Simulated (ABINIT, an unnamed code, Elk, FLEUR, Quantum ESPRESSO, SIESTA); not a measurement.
## LiBr (Fm-3m, 2 atoms in the cell) computed with different codes at matched settings

Self-consistent single point.

```yaml
crystal:
  lattice:
    - [0.00000, 2.75999, 2.75999]
    - [2.75999, 0.00000, 2.75999]
    - [2.75999, 2.75999, 0.00000]
  atoms:
    - { symbol: Li, position: [0.00000, 0.00000, 0.00000] }
    - { symbol: Br, position: [0.50000, 0.50000, 0.50000] }
```

Shared settings, as the unnamed code writes them: kpoints.mp_grid.grid = 10 10 10; magnetization.spin_orbit = true; scf.occupations.method = fermi_dirac; scf.occupations.width = 0.02 eV. Potentials and cutoffs stand in the table.

```json
[
 {"code": "unnamed code", "model": "PBE with spin-orbit coupling, default PAW files", "pressure (GPa)": "-0.12", "gap on the mesh (eV)": "4.718", "cutoff": "default"},
 {"code": "FLEUR", "model": "PBE, all-electron FLAPW (FLEUR), scalar-relativistic valence with spin-orbit coupling in second variation", "pressure (GPa)": "–", "gap on the mesh (eV)": "4.909", "cutoff": "Kmax 4.6 1/bohr"},
 {"code": "SIESTA", "model": "GGA PBE with spin-orbit coupling, numerical atomic orbitals DZP, PseudoDojo PBE fully relativistic norm-conserving potentials (rewritten from UPF to PSML)", "pressure (GPa)": "–", "gap on the mesh (eV)": "4.954", "cutoff": "grid 350 Ry"},
 {"code": "ABINIT", "model": "PBE, spin-orbit coupling, norm-conserving pseudopotentials (PseudoDojo nc-fr-04 PBE standard)", "pressure (GPa)": "-0.12", "gap on the mesh (eV)": "4.718", "cutoff": "74 Ry"},
 {"code": "Quantum ESPRESSO", "model": "PBE, spin-orbit coupling, PseudoDojo fully relativistic norm-conserving (PBE) pseudopotentials", "pressure (GPa)": "-0.11", "gap on the mesh (eV)": "4.718", "cutoff": "75 Ry"},
 {"code": "Elk", "model": "PBE, spin-orbit coupling in second variation, all-electron FP-LAPW, Elk's shipped species files, APW+lo basis with extra local orbitals", "pressure (GPa)": "–", "gap on the mesh (eV)": "4.714", "cutoff": "rgkmax 7.5"}
]
```

A dash marks a value that a program does not give, or that is left out as unsure.

Gaps are read on the mesh.

The spread over the programs that give each value: pressure within 0.01 GPa; gap on the mesh within 0.240 eV.

SIESTA uses small atom-centred bases, whose incompleteness enters pressures, forces and empty levels differently from a plane-wave cutoff. FLEUR and Elk treat all electrons, but the usual bases taken here (sphere radii, linearisation, local orbitals, empty states) were not tested for convergence, so the values are no reference for the others. In the gap, FLEUR (by 0.191) and SIESTA (by 0.236) lie more than 0.12 eV from the median of the plane-wave programs.

The starting cell comes from a database of computed structures (which also holds hypothetical and non-ambient phases and stackings), without a prior relaxation at this level. Its lattice was rescaled by a random factor within 2.5 % of one.

Keys are those of the unnamed code.
